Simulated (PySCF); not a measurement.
Gas-phase reaction: TiCl₄ + NH + HCl → TiCl₃NH₂ + Cl₂

Method: PySCF energies plus ideal-gas RRHO corrections (1 bar). † marks an energy on the PBE0/def2-TZVP geometry and frequencies; other levels use their own. CCSD(T) freezes the core. 6-31G* has spherical d functions here. Open shells (unrestricted): NH (multiplicity 3); the rest are closed-shell singlets. B3LYP is the form with VWN-RPA correlation. TiCl₃NH₂: computed as isolated molecules; such fragments, hydroxides, amides, oligomers or adducts are transient or little studied in the gas. CCSD(T) isn't extrapolated to the basis-set limit. Warning, large T1 diagnostic: TiCl₄, TiCl₃NH₂ (CCSD(T)/def2-SVP†).

```tsv
level	ΔH°(298 K), kJ
B3LYP/6-31G*	-152
B3LYP/def2-TZVP†	-152
BLYP/def2-TZVP†	-160
CCSD(T)/def2-SVP†	-103
HF/def2-TZVP†	(withheld)
PBE/def2-SVP	-175
PBE/def2-TZVP†	-181
PBE0/def2-QZVP†	-158
PBE0/def2-TZVP	(withheld)
r2SCAN/def2-TZVP†	(withheld)
ωB97M-V/def2-TZVP†	(withheld)
```

Question: Some entries are withheld; supply them.

Answer: 
- HF/def2-TZVP†, ΔH°(298 K), kJ: 21
- PBE0/def2-TZVP, ΔH°(298 K), kJ: -157
- r2SCAN/def2-TZVP†, ΔH°(298 K), kJ: -142
- ωB97M-V/def2-TZVP†, ΔH°(298 K), kJ: -167
